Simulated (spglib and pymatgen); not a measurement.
Y2Si5Ir3: a form to analyse

```yaml
crystal:
  lattice:
    - [-4.99341, 5.73138, 2.92448]
    - [4.99341, -5.73138, 2.92448]
    - [4.99341, 5.73138, -2.92448]
  atoms:
    - { symbol: Y, position: [0.63074, 0.22996, 0.86070] }
    - { symbol: Y, position: [0.36926, 0.77004, 0.13930] }
    - { symbol: Y, position: [0.86926, 0.72996, 0.59922] }
    - { symbol: Y, position: [0.13074, 0.27004, 0.40078] }
    - { symbol: Si, position: [0.75000, 0.25000, 0.50000] }
    - { symbol: Si, position: [0.25000, 0.75000, 0.50000] }
    - { symbol: Si, position: [0.97608, 0.75000, 0.22608] }
    - { symbol: Si, position: [0.02392, 0.25000, 0.77392] }
    - { symbol: Si, position: [0.52392, 0.75000, 0.77392] }
    - { symbol: Si, position: [0.47608, 0.25000, 0.22608] }
    - { symbol: Si, position: [0.89362, 0.15527, 0.04889] }
    - { symbol: Si, position: [0.10638, 0.84473, 0.95111] }
    - { symbol: Si, position: [0.60638, 0.65527, 0.26165] }
    - { symbol: Si, position: [0.39362, 0.34473, 0.73835] }
    - { symbol: Ir, position: [0.75000, 0.75000, 0.00000] }
    - { symbol: Ir, position: [0.25000, 0.25000, 0.00000] }
    - { symbol: Ir, position: [0.86051, 0.38642, 0.24693] }
    - { symbol: Ir, position: [0.13949, 0.61358, 0.75307] }
    - { symbol: Ir, position: [0.63949, 0.88642, 0.52591] }
    - { symbol: Ir, position: [0.36051, 0.11358, 0.47409] }
```

Task: Give it as an XYZ file.

Result: 
```xyz
20
Lattice="-4.9934 5.7314 2.9245 4.9934 -5.7314 2.9245 4.9934 5.7314 -2.9245" Properties=species:S:1:pos:R:3 pbc="T T T"
Y      2.2966     7.2300     0.0000
Y      2.6968    -1.4986     2.9245
Y      2.2966     4.2327     2.9245
Y      2.6968     1.4986     0.0000
Si     0.0000     5.7314     1.4622
Si     4.9934     0.0000     1.4622
Si     0.0000     2.5915     4.3867
Si     4.9934     3.1399    -1.4622
Si     4.9934     3.1399     1.4622
Si     0.0000     2.5915     1.4622
Si    -3.4428     4.5120     2.9245
Si     8.4362     1.2194     0.0000
Si     1.5507     1.2194     2.9245
Si     3.4428     4.5120     0.0000
Ir     0.0000     0.0000     4.3867
Ir     0.0000     0.0000     1.4622
Ir    -1.1343     4.1324     2.9245
Ir     6.1277     1.5989     0.0000
Ir     3.8591     1.5989     2.9245
Ir     1.1343     4.1324     0.0000
```

Structure: Materials Project mp-1189012, relaxed with DFT. By spglib and pymatgen, symprec 0.01 Å.
